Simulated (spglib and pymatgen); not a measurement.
An unreduced description of a crystal follows.

```
Lu3Ni7B2
1.0
    2.50240    -8.27207    14.04384
   -6.05584    -0.43281     6.08765
    4.62192   -10.11297     9.95010
B Lu Ni
4 6 14
Direct
  0.11454   0.03150   0.37836
  0.11454   0.36483   0.37836
  0.61454   0.19817   0.37836
  0.61454   0.86483   0.37836
  0.61454   0.53150   0.37836
  0.11454   0.69817   0.37836
  0.39725   0.74879   0.37836
  0.89725   0.91546   0.37836
  0.33183   0.48088   0.37836
  0.83183   0.31421   0.37836
  0.01477   0.13312   0.87558
  0.21709   0.09654   0.37836
  0.36454   0.11483   0.37836
  0.71987   0.59376   0.87558
  0.86454   0.61483   0.37836
  0.50921   0.30164   0.88114
  0.51199   0.13312   0.37836
  0.01199   0.30164   0.37836
  0.21431   0.43080   0.88114
  0.21987   0.92802   0.87558
  0.71709   0.92802   0.37836
  0.00921   0.63590   0.88114
  0.71431   0.09654   0.88114
  0.51477   0.79886   0.87558
```

Problem. What is the symmetry of this crystal? Give space group, standard cell and sites.

Solution. Hexagonal, point group 6/mmm, Pearson symbol hP24; the primitive cell holds 24 atoms. Sites, in one of the equivalent choices of origin:

Space group P6₃/mmc (No. 194); a = 4.9639 Å, b = 4.9639 Å, c = 14.0712 Å, α = 90.00°, β = 90.00°, γ = 120.00°

| atom | site | symmetry | x | y | z |
|---|---|---|---|---|---|
| Lu | 4f | 3m. | 0.6667 | 0.3333 | 0.0327 |
| Lu | 2d | -6m2 | 0.6667 | 0.3333 | 0.2500 |
| Ni | 2a | -3m. | 0.0000 | 0.0000 | 0.0000 |
| Ni | 12k | .m. | 0.1657 | 0.3315 | 0.1475 |
| B | 2c | -6m2 | 0.3333 | 0.6667 | 0.2500 |
| B | 2b | -6m2 | 0.0000 | 0.0000 | 0.2500 |

The structure is the DFT-relaxed one (GGA, GGA+U or r2SCAN) of Materials Project entry mp-865190. Analysis: spglib and pymatgen, 0.01 Å.
